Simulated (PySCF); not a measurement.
## From computed data to an observable: entropy of an ideal gas

C3H5NO, SMILES C(CCO)#N.

Geometry: PBE-D3(BJ)/def2-SVP. Other conformers were not sampled.

PBE-D3(BJ)/def2-SVP (PySCF) gives the harmonic wavenumbers 109, 158, 321, 383, 391, 516, 761, 953, 990, 1015, 1085, 1130, 1231, 1258, 1350, 1359, 1388, 1440, 2296, 2934, 2975, 3027, 3043, 3704 cm⁻¹ and the rotational temperatures 1.2524, 0.1092, 0.1038 K. The molar mass is 71.08 g/mol, the symmetry number 1, the spin multiplicity 1.

Q: Work out the entropy at 298.15 K and 1 atm in the rigid-rotor, harmonic-oscillator model.

A: 
Translation (Sackur–Tetrode at 1 atm): S = R[1.5 ln M + 2.5 ln T − 1.16487] = 161.9 J/(mol K).
Rotation: q = (√π/σ) T^1.5/√(θA θB θC) = 76600, S = R[ln q + 3/2] = 106.0 J/(mol K).
Vibration: with u = 1.4388 ν/T, each mode gives R[u/(e^u − 1) − ln(1 − e^−u)]:
```tsv
ν (cm⁻¹)	modes	u	S (J/(mol K))
109	1	0.53	13.75
158	1	0.76	10.77
321	1	1.55	5.46
383	1	1.85	4.30
391	1	1.89	4.17
516	1	2.49	2.59
761	1	3.67	1.01
953	1	4.60	0.47
990	1	4.78	0.41
1015	1	4.90	0.37
1085	1	5.24	0.28
1130	1	5.45	0.23
1231	1	5.94	0.15
1258	1	6.07	0.14
1350	1	6.51	0.09
1359	1	6.56	0.09
1388	1	6.70	0.08
1440	1	6.95	0.06
```
The stiffer modes add less than 0.005 each. Sum 44.4 J/(mol K).
Spin: R ln 1 = 0.0 J/(mol K).
Total 312.3 J/(mol K); the program's own thermochemistry gives 312.3. Translation makes up 52 % and vibration 14 %. Anharmonicity, hindered rotation and orbital degeneracy are left out.
